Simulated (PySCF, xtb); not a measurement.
FSi, SMILES F[Si] (connectivity only; charge and spin as stated), charge +1, multiplicity 1.

GFN2-xTB run with xtb at its own geometry gives an orbital gap of 4.49 eV.

Coordinates come from a B3LYP-D3(BJ)/def2-TZVPD optimisation.

Question: What does PBE0/def2-TZVPD (PySCF) give? (An estimate is asked for; the answer gives what the named calculation found.)

Answer: gap 7.92 eV (levels -17.85 and -9.93 eV).
